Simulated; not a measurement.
# The valence band of MgH20Br4N4O4 as photoemission sees it, part 2 of 3

What would valence photoemission of MgH20Br4N4O4 look like, and what sets its shape?

DFT, PBEsol, plane-wave PAW, default files, scalar-relativistic (the session's first sound run).

So far: The structure; The base run.

## 2. The base run (continued)

The intensity has structure finer than the step of the table below, so its rows give means over 1 eV, whole bins alone (the curve runs from -21.3 to 1.45 eV). Peaks (eV: height): Br K-beta valence -0.8: 100.0; Br K-beta valence, E along x -0.8: 98.1; Br K-beta valence, E along y -0.8: 102; Br K-beta valence, E along z -0.7: 100; Br L3-N1 -12.7: 100.0.

Shapes are the site's partial DOS without matrix elements, which overweights lines from ligand s bands. Table of intensity by emission energy less the core level's binding energy, zero at the valence-band maximum; means over each step; 7 of 14 lines; values in % of the unpolarised maximum:

| emission energy less the core level's binding energy (eV) | Br K-beta valence | Br K-beta valence, E along x | Br K-beta valence, E along y | Br K-beta valence, E along z | Br L3-N1 | Mg L2,3 | O K |
| --- | --- | --- | --- | --- | --- | --- | --- |
| -20 | 0.560 | 0.561 | 0.560 | 0.561 | 1.68 | 4.00 | 1.07 |
| -19 | 0.625 | 0.625 | 0.624 | 0.625 | 2.25 | 4.47 | 1.55 |
| -18 | 0.700 | 0.701 | 0.698 | 0.700 | 3.16 | 1.42 | 0.619 |
| -17 | 0.790 | 0.792 | 0.788 | 0.790 | 4.79 | 0.910 | 0.324 |
| -16 | 0.901 | 0.904 | 0.897 | 0.901 | 8.08 | 1.17 | 0.290 |
| -15 | 1.04 | 1.04 | 1.03 | 1.04 | 16.3 | 2.46 | 0.349 |
| -14 | 1.21 | 1.22 | 1.20 | 1.22 | 41.9 | 11.2 | 0.444 |
| -13 | 1.43 | 1.44 | 1.42 | 1.43 | 89.3 | 44.5 | 0.553 |
| -12 | 1.70 | 1.72 | 1.69 | 1.70 | 77.2 | 18.6 | 0.736 |
| -11 | 2.06 | 2.08 | 2.05 | 2.04 | 32.6 | 3.21 | 0.945 |
| -10 | 2.56 | 2.61 | 2.56 | 2.53 | 13.5 | 1.33 | 1.62 |
| -9 | 3.31 | 3.38 | 3.31 | 3.25 | 7.35 | 0.989 | 4.46 |
| -8 | 4.43 | 4.53 | 4.43 | 4.33 | 5.07 | 1.17 | 21.5 |
| -7 | 6.03 | 6.18 | 6.01 | 5.91 | 4.13 | 1.78 | 66.2 |
| -6 | 8.41 | 8.63 | 8.29 | 8.30 | 3.03 | 10.7 | 29.8 |
| -5 | 12.5 | 12.8 | 12.4 | 12.5 | 2.28 | 25.5 | 30.3 |
| -4 | 20.6 | 21.0 | 20.3 | 20.7 | 1.85 | 8.08 | 53.9 |
| -3 | 37.3 | 38.1 | 36.5 | 37.2 | 1.71 | 60.0 | 46.2 |
| -2 | 67.2 | 68.2 | 66.9 | 66.4 | 1.53 | 77.2 | 83.8 |
| -1 | 95.7 | 94.6 | 97.2 | 95.2 | 1.10 | 12.2 | 44.9 |
| 0 | 84.2 | 81.7 | 85.2 | 85.5 | 0.773 | 2.27 | 11.0 |

Window up to 11.3 eV. Shell moments, by row:

| element | shell | occupied states an atom | centre of occupied part (eV) | rms width of occupied part (eV) | centre up to the window's top (eV) | rms width up to the window's top (eV) |
| --- | --- | --- | --- | --- | --- | --- |
| Br | 4s | 1.939 | -12.46 | 1.222 | -11.94 | 3.337 |
| Br | 4p | 5.677 | -0.8964 | 0.8874 | -0.5006 | 2.049 |
| H | 1s | 0.6595 | -10.14 | 5.717 | 0.6895 | 10.2 |
| Mg | 3s | 0.5379 | -6.493 | 5.287 | 2.735 | 6.592 |
| Mg | 3p* | 0.8052 | -4.298 | 2.706 | 8.67 | 2.366 |
| N | 2s | 1.321 | -15.4 | 4.58 | -9.416 | 10.87 |
| N | 2p | 4.172 | -5.683 | 3.157 | -2.674 | 6.605 |
| O | 2s | 1.649 | -17.39 | 5.041 | -14.1 | 9.622 |
| O | 2p | 5.067 | -4.184 | 2.705 | -2.933 | 4.703 |

The spectra weight each projected shell by its atomic cross section (Dirac–Hartree–Slater) and angular factor, for unpolarised light with the analyser at 60° from the beam. Broadening, on top of any smearing of the DOS itself: a Gaussian of 0.45 eV and a Lorentzian of 0.05 eV plus 0.05 times the binding energy (full widths), Fermi edge at 300 K. Curves are cut 10 eV under the photon energy, above any shell that the free atom's threshold puts out of reach, or at the lower edge of the window: 11.2 eV at 21.2 eV, 21.3 eV at 150 eV, 21.3 eV at 1486.7 eV and 21.3 eV at 9251.7 eV. A star in tables and legends marks shells that hold the states left over by the projection (0.9 % of the filled ones), a stand-in for orbitals that the files don't project on. Dipole terms alone, which is rough above 3 keV; no background, satellites or final-state effects.

Share of each shell in the spectrum's area (%), by photon energy:

| shell | 21.2 eV | 150 eV | 1486.7 eV | 9251.7 eV |
| --- | --- | --- | --- | --- |
| Br 4s | 0.0 | 6.6 | 24.3 | 54.2 |
| Br 4p | 38.3 | 10.2 | 48.6 | 34.3 |
| H 1s | 8.6 | 1.3 | 0.1 | 0.0 |
| N 2s | 0.0 | 11.5 | 7.5 | 3.4 |
| N 2p | 25.5 | 16.1 | 1.1 | 0.1 |
| O 2s | 0.0 | 17.9 | 15.3 | 7.6 |
| O 2p | 27.5 | 36.1 | 2.9 | 0.2 |

Cross sections used, in Mb an electron:

| shell | 21.2 eV | 150 eV | 1486.7 eV | 9251.7 eV |
| --- | --- | --- | --- | --- |
| Br 4s | - | 0.046 | 0.0013 | 2.9e-5 |
| Br 4p | 3.2 | 0.026 | 8.7e-4 | 6.5e-6 |
| H 1s | 1.9 | 0.0055 | 3.0e-6 | 6.0e-9 |
| N 2s | - | 0.12 | 5.8e-4 | 2.6e-6 |
| N 2p | 3.1 | 0.053 | 2.8e-5 | 2.1e-8 |
| O 2s | - | 0.15 | 9.4e-4 | 4.8e-6 |
| O 2p | 2.7 | 0.098 | 6.3e-5 | 5.3e-8 |

At this level the gap is 4.07 eV on the path.

## 3. With LDA

This step: DFT, LDA, plane-wave PAW, default files, scalar-relativistic.

The run is repeated with LDA on the same cell, to see how much the levels hang on the functional.

input.yaml reads:

```yaml
crystal:
  lattice:
    - [7.5406904308, 0.0, 0.0]
    - [0.9307476361, 7.5284661914, 0.0]
    - [0.4868958041, 3.6479456598, 7.9681512294]
  atoms:
    - { symbol: Br, position: [0.86895025, 0.15437288, 0.11521135] }
    - { symbol: Br, position: [0.64404456, 0.16133563, 0.68601022] }
    - { symbol: Br, position: [0.14354279, 0.90128707, 0.81982081] }
    - { symbol: Br, position: [0.40866833, 0.83637099, 0.31091536] }
    - { symbol: Mg, position: [0.84880602, 0.97020987, 0.93507903] }
    - { symbol: O, position: [0.6350505, 0.74203282, 0.64033041] }
    - { symbol: O, position: [0.73419805, 0.73879942, 0.10158393] }
    - { symbol: O, position: [0.34950553, 0.25421551, 0.34132321] }
    - { symbol: O, position: [0.22596507, 0.30456345, 0.887414] }
    - { symbol: "N", position: [0.02752231, 0.61206218, 0.55638531] }
    - { symbol: "N", position: [0.48234205, 0.55991273, 0.04452332] }
    - { symbol: "N", position: [0.97084484, 0.41733988, 0.37690684] }
    - { symbol: "N", position: [0.51564186, 0.46716153, 0.92971893] }
    - { symbol: H, position: [0.62925753, 0.87071541, 0.64416079] }
    - { symbol: H, position: [0.65625318, 0.77954651, 0.18058041] }
    - { symbol: H, position: [0.36742495, 0.1271011, 0.33102308] }
    - { symbol: H, position: [0.25509765, 0.1862917, 0.86715851] }
    - { symbol: H, position: [0.56519467, 0.76544249, 0.53858131] }
    - { symbol: H, position: [0.90609386, 0.51162373, 0.26749133] }
    - { symbol: H, position: [0.41469596, 0.23036275, 0.44283109] }
    - { symbol: H, position: [0.12861842, 0.2696025, 0.97160188] }
    - { symbol: H, position: [0.55408783, 0.57391797, 0.81124849] }
    - { symbol: H, position: [0.99671115, 0.50419454, 0.45665949] }
    - { symbol: H, position: [0.44075051, 0.45457081, 0.15767565] }
    - { symbol: H, position: [0.09234464, 0.52250507, 0.66655075] }
    - { symbol: H, position: [0.624403, 0.36061081, 0.97637906] }
    - { symbol: H, position: [0.88950969, 0.31135, 0.44504188] }
    - { symbol: H, position: [0.37551101, 0.66636637, 0.99684614] }
    - { symbol: H, position: [0.10665135, 0.72087038, 0.49090059] }
    - { symbol: H, position: [0.40457365, 0.40108886, 0.91698801] }
    - { symbol: H, position: [0.09104122, 0.35240265, 0.35191193] }
    - { symbol: H, position: [0.64535707, 0.66448852, 0.06942368] }
    - { symbol: H, position: [0.90874753, 0.67322188, 0.5857852] }
kpoints:
  mp_grid: { grid: [4, 4, 4] }
  band_path:
    path:
      - [[0.0, 0.0, 0.0], [0.0, 0.0, 0.5]]
      - [[0.5, 0.0, 0.0], [0.0, 0.0, 0.0], [0.0, 0.5, 0.0]]
      - [[0.5, 0.5, 0.5], [0.0, 0.0, 0.0], [0.5, 0.5, 0.0]]
      - [[0.0, 0.5, 0.5], [0.0, 0.0, 0.0], [0.5, 0.0, 0.5]]
    npoints: 8
scf:
  occupations: { method: fermi_dirac, width: 0.02 }
  n_extra_bands: 40
hamiltonian:
  xc: lda
  pseudopotentials: { kind: paw }
output:
  forces: true
  stress: true
  dos:
    projected:
      site_lists:
        Br: [0, 1, 2, 3]
        Mg: [4]
        O: [5, 6, 7, 8]
        "N": [9, 10, 11, 12]
        H: [13, 14, 15, 16, 17, 18, 19, 20, 21, 22, 23, 24, 25, 26, 27, 28, 29, 30, 31, 32]
    de: 0.05
    e_range: [-30, 12]
    nscf_kmesh: { grid: [6, 6, 6] }
  fatbands: true
```

Command:

```console
$ dft run input.yaml --threads 4 --pin off --max-ram 12288MiB --backend cpu --events-out ev --progress --plain --runs-dir out
```

Numbers of over 12 decimals in the logs are rounded to 6 here.

The program printed:

```text
[...]
Crystal: 33 atoms, lattice volume = 452.351 Å³
Basis set: ecut = 420 eV, 8853 PW (Γ)
Bands: 91, of which v1, the nominal top of the filled ones, is band 51 counted from 1 (50 counted from 0)
Symmetry: 1 space group operations
[...]
k-points: 36 of 64 (time reversal used)
[...]
SCF iter   1: F=—  HF=-16720.004203 eV  |F-HF|=—  |Δ(HF+E_count)|=         —  Δρ=7.10e-3  dr2=1.91e-1  ethr=1.77e-3  ⟨swp⟩=6.1  Hψ=15819  notcnv=0  defer=967
[...]
SCF iter   9: F=-16719.939456 eV  HF=-16719.939456 eV  |F-HF|=1.64e-9  |Δ(HF+E_count)|=   3.92e-8  Δρ=2.21e-6  dr2=1.79e-8  ethr=9.80e-11  ⟨swp⟩=5.1  Hψ=8790  notcnv=0
SCF 1 converged in 9 iterations: F = -16719.939456 eV  dr2 = 1.79e-8
[...]
NSCF: frozen V_eff on 60 k-points
[...]
SCF converged after 9 iterations
Free energy (F): -16719.939456 eV
[...]
Internal energy: -16719.939456 eV  (E = F + TS)
E sigma→0 (E₀):  -16719.939456 eV
Fermi energy:    0.795642 eV
[...]
--- Forces (eV/Å), atoms counted from 1 ---
  atom   1  Br    -0.03775488    -0.08934665    -0.21032530
  atom   2  Br     0.04233785    -0.11955247     0.09828905
  atom   3  Br    -0.06518694     0.11093972     0.11393073
  atom   4  Br     0.12561777     0.09917577     0.06209290
  atom   5  Mg    -0.07818040    -0.06450386     0.12024627
  atom   6  O      0.03772192    -0.12041275     0.16268384
  atom   7  O      0.24232567     0.15263779    -0.15213143
  atom   8  O     -0.08295684     0.11995674    -0.15196334
  atom   9  O      0.11315453     0.17265826    -0.08276149
  atom  10  N     -0.08460984    -0.19399489    -0.13632300
  atom  11  N      0.32340550    -0.51346538    -0.50101192
  atom  12  N      0.05554441     0.10752479     0.10154558
  atom  13  N     -0.07383078     0.62997379     0.48152825
  atom  14  H      0.04238622     0.16520500     0.03922905
  atom  15  H     -0.10805350     0.11208967     0.09354984
  atom  16  H     -0.03084055    -0.14792368    -0.02687300
  atom  17  H      0.01353182    -0.16335304    -0.06536202
  atom  18  H     -0.07315687    -0.03082607    -0.13077579
  atom  19  H     -0.12178514     0.10722435    -0.21496293
  atom  20  H      0.04015297     0.04769158     0.09662421
  atom  21  H     -0.12205155    -0.00225348     0.06921124
  atom  22  H      0.12953937     0.11425075    -0.29003746
  atom  23  H      0.04359763     0.11015435     0.08979983
  atom  24  H     -0.09720669    -0.12517112     0.27074216
  atom  25  H      0.11707978    -0.10998011     0.23453574
  atom  26  H      0.20396487    -0.17354711     0.10111976
  atom  27  H     -0.13831203    -0.10482804     0.16399869
  atom  28  H     -0.16182388     0.17123514    -0.13037290
  atom  29  H      0.16478099     0.07748559    -0.13825856
  atom  30  H     -0.29988797    -0.16565439    -0.03864383
  atom  31  H      0.28470418    -0.14700258    -0.00935399
  atom  32  H     -0.17487468    -0.13133860    -0.05543199
  atom  33  H     -0.22934497     0.10492550     0.03540492
  max |Σ_I F_I| component: 5.69e-5 eV/Å
--- Stress (GPa, compression-positive) ---
       -1.576727      -0.075561       0.060953
       -0.075560      -1.574210      -0.223113
        0.060953      -0.223112      -1.483711
  P = ⅓ Tr σ = -1.5449 GPa (-15.449 kbar)
--- Band table (eV; the first three rows and the last of 36) ---
  k-point 0: bands = [... 47 lower, -1.4882, -1.3234, -1.2303, -1.1700, 2.6780, 4.8097, 5.0491, 5.3269, ... 36 higher]
  k-point 1: bands = [... 47 lower, -1.4948, -1.3326, -1.2400, -1.1760, 2.9654, 4.4485, 5.0599, 5.1497, ... 36 higher]
  k-point 2: bands = [... 47 lower, -1.5027, -1.3431, -1.2465, -1.1798, 3.5795, 3.7672, 4.9837, 5.1572, ... 36 higher]
  k-point 35: bands = [... 47 lower, -1.5571, -1.3951, -1.2461, -1.1732, 4.3086, 4.4656, 4.5837, 4.8812, ... 36 higher]
```

It took 6 min on 4 threads of Arm Neoverse V1, shared host; peak memory 2.7 GiB.

This step gave:

| Quantity | Value |
| --- | --- |
| free energy | -16719.9395 eV |
| Fermi energy | 0.7956 eV |
| pressure | -1.545 GPa |
| gap on the k-mesh | 3.826 eV |
| share of occupied states in no projected shell | 0.0083 of the occupied states in the window |
| gap on the path | 3.826 eV |
| least direct gap on the path | 3.848 eV |

Electronic bands along the path, in eV, zero at the valence-band maximum; v1 is the highest filled band, c1 the lowest empty one:

| point | v4 | v3 | v2 | v1 | c1 | c2 | c3 | c4 |
| --- | --- | --- | --- | --- | --- | --- | --- | --- |
| Γ | -0.34 | -0.17 | -0.08 | -0.02 | 3.83 | 5.96 | 6.20 | 6.47 |
| halfway | -0.35 | -0.18 | -0.09 | -0.03 | 4.11 | 5.60 | 6.21 | 6.30 |
| X | -0.35 | -0.20 | -0.10 | -0.03 | 4.73 | 4.92 | 6.13 | 6.30 |
| jump to Y | -0.39 | -0.22 | -0.09 | 0.00 | 4.86 | 5.12 | 5.98 | 6.16 |
| halfway | -0.38 | -0.20 | -0.09 | -0.01 | 4.17 | 5.80 | 6.00 | 6.26 |
| Γ | -0.34 | -0.17 | -0.08 | -0.02 | 3.83 | 5.96 | 6.20 | 6.47 |
| halfway | -0.36 | -0.20 | -0.08 | -0.04 | 4.18 | 5.89 | 6.15 | 6.30 |
| Z | -0.38 | -0.23 | -0.08 | -0.06 | 4.74 | 5.46 | 6.01 | 6.44 |
| jump to R | -0.41 | -0.25 | -0.10 | -0.03 | 5.46 | 5.61 | 5.73 | 6.03 |
| halfway | -0.41 | -0.22 | -0.10 | -0.02 | 4.42 | 5.75 | 6.19 | 6.29 |
| Γ | -0.34 | -0.17 | -0.08 | -0.02 | 3.83 | 5.96 | 6.20 | 6.47 |
| halfway | -0.40 | -0.21 | -0.08 | -0.03 | 4.42 | 5.87 | 6.14 | 6.29 |
| T | -0.43 | -0.23 | -0.09 | -0.01 | 5.36 | 5.78 | 5.81 | 6.11 |
| jump to U | -0.36 | -0.27 | -0.07 | -0.05 | 4.82 | 5.25 | 6.08 | 6.36 |
| halfway | -0.36 | -0.22 | -0.08 | -0.04 | 4.17 | 5.92 | 6.15 | 6.31 |
| Γ | -0.34 | -0.17 | -0.08 | -0.02 | 3.83 | 5.96 | 6.20 | 6.47 |
| halfway | -0.38 | -0.20 | -0.10 | -0.01 | 4.42 | 5.48 | 6.09 | 6.24 |
| V | -0.39 | -0.21 | -0.09 | 0.00 | 5.12 | 5.32 | 5.88 | 5.95 |

Of the projections kept (Br p, Mg s, O s, O p, N s, N p, H s, not projected), the largest for each band there; the rest of the weight can lie on other orbitals:

| point | v4 | v3 | v2 | v1 | c1 | c2 | c3 | c4 |
| --- | --- | --- | --- | --- | --- | --- | --- | --- |
| Γ | Br p 0.81 | Br p 0.87 | Br p 0.92 | Br p 0.94 | H s 0.40 | not projected 0.33 | not projected 0.62 | not projected 0.55 |
| X | Br p 0.92 | Br p 0.84 | Br p 0.89 | Br p 0.93 | H s 0.29 | H s 0.46 | H s 0.35 | not projected 0.46 |
| Y | Br p 0.82 | Br p 0.88 | Br p 0.90 | Br p 0.93 | Mg s 0.30 | H s 0.48 | not projected 0.39 | not projected 0.53 |
| Γ | Br p 0.81 | Br p 0.87 | Br p 0.92 | Br p 0.94 | H s 0.40 | not projected 0.33 | not projected 0.62 | not projected 0.55 |
| Z | Br p 0.86 | Br p 0.89 | Br p 0.91 | Br p 0.93 | Mg s 0.30 | H s 0.42 | not projected 0.54 | not projected 0.33 |
| R | Br p 0.87 | Br p 0.86 | Br p 0.92 | Br p 0.93 | Mg s 0.29 | not projected 0.46 | not projected 0.37 | H s 0.35 |

This run's widths, added to any smearing of the DOS itself: Gaussian 0.1 eV, Lorentzian 0.2 eV plus 0.05 an eV of depth. Intensity against binding energy, zero at the valence-band maximum; values in % of the maximum within 13 eV:

| binding energy (eV) | 21.2 eV | 40.8 eV | 1486.7 eV | 2984.3 eV | 5414.7 eV |
| --- | --- | --- | --- | --- | --- |
| -1 | 2.53 | 1.98 | 2.48 | 2.49 | 2.46 |
| 0 | 61.1 | 25.2 | 70.3 | 70.7 | 68.8 |
| 1 | 80.1 | 58.4 | 77.2 | 77.0 | 74.7 |
| 2 | 43.4 | 75.6 | 23.0 | 21.6 | 20.8 |
| 3 | 11.3 | 21.5 | 5.72 | 5.29 | 5.17 |
| 4 | 20.6 | 47.3 | 7.92 | 6.41 | 5.95 |
| 5 | 17.4 | 33.4 | 3.36 | 2.76 | 2.73 |
| 6 | 24.6 | 41.5 | 2.11 | 1.65 | 1.69 |
| 7 | 44.6 | 87.6 | 4.80 | 3.59 | 3.69 |
| 8 | 17.1 | 30.0 | 1.84 | 1.69 | 2.01 |
| 9 | 4.15 | 7.40 | 1.36 | 1.61 | 2.17 |
| 10 | 1.32 | 2.61 | 1.97 | 2.60 | 3.68 |
| 11 | 0.715 | 1.80 | 4.68 | 6.50 | 9.46 |
| 12 | - | 2.78 | 25.2 | 36.1 | 53.4 |
| 13 | - | 4.23 | 42.7 | 61.0 | 90.1 |
| 14 | - | 7.65 | 11.2 | 13.0 | 17.0 |
| 15 | - | 6.54 | 7.50 | 7.23 | 8.15 |
| 16 | - | 4.10 | 4.82 | 4.45 | 4.79 |
| 17 | - | 4.15 | 5.08 | 4.42 | 4.43 |
| 18 | - | 4.63 | 7.42 | 6.27 | 5.97 |
| 19 | - | 15.6 | 26.3 | 21.6 | 19.7 |
| 20 | - | 6.53 | 9.74 | 8.01 | 7.37 |
| 21 | - | - | - | - | - |

Maxima picked by a test of local sharpness, so broad peaks and shoulders can be missing; peaks within 0.45 eV of a curve's cut are left out. Valence peaks, by row, the first 40 of 53 rows:

| photon energy (eV) | binding energy (eV) | height (% of the maximum within 13 eV) | main shell | its share (%) |
| --- | --- | --- | --- | --- |
| 21.2 | 8.197 | 19 | N 2p | 66.86 |
| 21.2 | 6.897 | 46.05 | O 2p | 45.24 |
| 21.2 | 5.447 | 42.13 | N 2p | 57.21 |
| 21.2 | 3.747 | 22.91 | O 2p | 69.34 |
| 21.2 | 2.747 | 20.19 | O 2p | 57.78 |
| 21.2 | 1.797 | 53.7 | O 2p | 58.4 |
| 21.2 | 1.247 | 65.5 | Br 4p | 68.92 |
| 21.2 | 0.7973 | 100 | Br 4p | 78.36 |
| 21.2 | 0.4473 | 77.4 | Br 4p | 85.37 |
| 21.2 | 0.09729 | 79.88 | Br 4p | 91.51 |
| 40.8 | 19.1 | 15.96 | O 2s | 56.98 |
| 40.8 | 16.55 | 5.745 | N 2s | 60.04 |
| 40.8 | 15.05 | 6.626 | N 2s | 60.36 |
| 40.8 | 14.05 | 7.797 | N 2s | 44.94 |
| 40.8 | 8.147 | 32.85 | N 2p | 71.82 |
| 40.8 | 6.947 | 89.62 | O 2p | 65.45 |
| 40.8 | 5.397 | 72.27 | N 2p | 60.7 |
| 40.8 | 3.747 | 52.66 | O 2p | 80.96 |
| 40.8 | 2.747 | 37.36 | O 2p | 83.84 |
| 40.8 | 1.797 | 100 | O 2p | 84.18 |
| 40.8 | 1.197 | 57.91 | O 2p | 45.53 |
| 40.8 | 0.8473 | 65.56 | N 2p | 42.85 |
| 1487 | 19.1 | 26.74 | O 2s | 88.24 |
| 1487 | 16.55 | 6.356 | N 2s | 67.33 |
| 1487 | 15.05 | 7.535 | N 2s | 65.85 |
| 1487 | 12.85 | 47.17 | Br 4s | 97.09 |
| 1487 | 6.947 | 4.886 | O 2p | 44.6 |
| 1487 | 5.247 | 4.934 | O 2s | 32.4 |
| 1487 | 3.797 | 8.868 | O 2s | 47.42 |
| 1487 | 2.747 | 10.69 | Br 4p | 71.07 |
| 1487 | 1.297 | 59.68 | Br 4p | 95.6 |
| 1487 | 0.7973 | 100 | Br 4p | 97.17 |
| 1487 | 0.3973 | 83.61 | Br 4p | 98.4 |
| 1487 | 0.09729 | 91.68 | Br 4p | 98.87 |
| 2984 | 19.1 | 21.93 | O 2s | 88.13 |
| 2984 | 16.55 | 5.486 | N 2s | 60.7 |
| 2984 | 12.85 | 67.66 | Br 4s | 98.35 |
| 2984 | 3.797 | 7.178 | O 2s | 47.99 |
| 2984 | 2.747 | 10.04 | Br 4p | 76.42 |
| 2984 | 1.297 | 59.29 | Br 4p | 97.16 |

Spectra as before, but with a recipe of its own (widths, and in some runs the light), which changes peak heights and what is resolved: Gaussian 0.1 eV, Lorentzian 0.2 eV plus 0.05 times the binding energy, unpolarised light, analyser at 90°, Fermi edge at 77 K; some photon energies differ too.

Side by side:

| quantity | this run | base run | difference |
| --- | --- | --- | --- |
| gap on the path (eV) | 3.8263 | 4.0654 | -0.239 |
| least direct gap on the path (eV) | 3.848 | 4.0862 | -0.238 |
| gap on the k-mesh (eV) | 3.8263 | 4.0654 | -0.239 |

The two runs differ clearly in the gap on the k-mesh: 3.83 eV against 4.07 eV.

At this level the gap is 3.83 eV on the path.

[end of part 2 of 3]

[Logs are printed without paths, hosts, clocks, repeated set-up lines and the standing remarks that a program may print on its own settings, such as how far it seeks lower states.]

[Hosts, paths, dates, database ids (printed as entryN), source tags and the programs' standing remarks are cut or masked in the printed files.]

[Maps of the electrostatic potential energy from the program leave out the sawtooth potential of an applied field or a dipole correction, so their vacuum need not be flat; work functions include it.]

[Peak lists hold at most the 14 tallest peaks of each spectrum; further lines can be left out.]
